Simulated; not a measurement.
C3H7O, doublet, geometry from GFN2-xTB; CCSD(T)/STO-3G.

The input:
Input for the program:
```yaml
crystal:
  periodic: [false, false, false]
  atoms:
    - {symbol: C, position_ang: [1.91385627, -0.12087547, -0.14067622]}
    - {symbol: C, position_ang: [0.60381123, 0.52436598, -0.00077401]}
    - {symbol: C, position_ang: [-0.56157971, -0.50769357, -0.00198513]}
    - {symbol: O, position_ang: [-1.80806189, 0.09440323, 0.22006983]}
    - {symbol: H, position_ang: [2.37610994, -0.59093524, 0.70509010]}
    - {symbol: H, position_ang: [2.34317710, -0.28478900, -1.10961007]}
    - {symbol: H, position_ang: [0.53703291, 1.06628308, 0.94684874]}
    - {symbol: H, position_ang: [0.42814253, 1.22470035, -0.82289626]}
    - {symbol: H, position_ang: [-0.55334707, -1.05923986, -0.95218419]}
    - {symbol: H, position_ang: [-0.42328940, -1.21683942, 0.81617148]}
    - {symbol: H, position_ang: [-1.97985779, 0.73081272, -0.48336624]}
basis:
  gaussian:
    orbitals: STO-3G
magnetization: {spin_polarized: true, initial_magnetization: 1}
correlation: {method: ccsd_t}
```

### Question
Predict the main parts of the log of this run.

### Answer

```
Functional definition: HF
381 factors; integrals over basis functions are off by at most 3.6e-5 eV
mean field evaluation 1: about -5169.5571 eV, gradient 1.6e1 eV
mean field evaluation 2: about -5169.7979 eV, gradient 1.6e1 eV
mean field evaluation 4: about -5171.8889 eV, gradient 1.5e0 eV
mean field evaluation 8: about -5171.9249 eV, gradient 3.8e-5 eV
mean field evaluation 16: about -5171.6460 eV, gradient 1.5e0 eV
mean field -5171.92268499 eV, -190.0646530183 hartree, gradient 1.8e-6 eV, S^2 0.765040; 0 other end points of the search recorded, 0 dependent functions left out
4 core orbitals not correlated
reference -5171.92268499 eV, -190.0646530183 hartree; 13, 12 occupied and 10, 11 virtual orbitals, 381 factors
second order -4.61175801 eV of doubles, -0.00000000 eV of singles
cycle   1  -5.67083432 eV  change    -1.1e0 eV  update   7.4e-2
cycle   2  -6.16906404 eV  change   -5.0e-1 eV  update   2.9e-2
cycle   3  -6.21861413 eV  change   -5.0e-2 eV  update   8.4e-3
cycle   4  -6.22479455 eV  change   -6.2e-3 eV  update   3.6e-3
cycle   5  -6.22613795 eV  change   -1.3e-3 eV  update   1.4e-3
cycle   6  -6.22623174 eV  change   -9.4e-5 eV  update   4.3e-4
cycle   7  -6.22616317 eV  change    6.9e-5 eV  update   2.0e-4
cycle   8  -6.22620060 eV  change   -3.7e-5 eV  update   6.9e-5
cycle   9  -6.22621757 eV  change   -1.7e-5 eV  update   3.3e-5
cycle  10  -6.22620310 eV  change    1.4e-5 eV  update   1.1e-5
perturbative correction -0.04825941 eV, -0.0017735008 hartree
Total energy: -5178.19714751 eV, -190.2952352629 hartree
```
